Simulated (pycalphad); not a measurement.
CALPHAD calculation (pycalphad, COST 507 light-alloy database (1999)), 1 atm. These are 1990s assessments: newer ones move some temperatures and phases. Phase fractions are per mole of atoms.

**Question.** Give the equilibrium state of W-22.44Al (at.%) at 2100 K.

**Answer.** 
```
T = 2100.00 K, P = 101325 Pa, N = 1 mol of atoms
G = -132399 J/mol, H = 53248 J/mol, S = 88.40 J/(mol K)  (SER reference)
chemical potentials (J/mol): W -129736, Al -141603
phase             fraction       x(W)      x(Al)
BCC_A2              0.7827     0.9181     0.0819
LIQUID              0.2173     0.2626     0.7374
```

**Question.** Give the equilibrium state of W-22.44Al (at.%) at 1200 K.

**Answer.** 
```
T = 1200.00 K, P = 101325 Pa, N = 1 mol of atoms
G = -61004 J/mol, H = 21830 J/mol, S = 69.03 J/(mol K)  (SER reference)
chemical potentials (J/mol): W -59489, Al -66239
phase             fraction       x(W)      x(Al)
BCC_A2              0.8250     0.8977     0.1023
AL4W                0.1750     0.2000     0.8000
```

Database names, with the compositions (at.%) that they take in these runs: AL4W: Al 80 W 20. BCC_A2 is bcc.
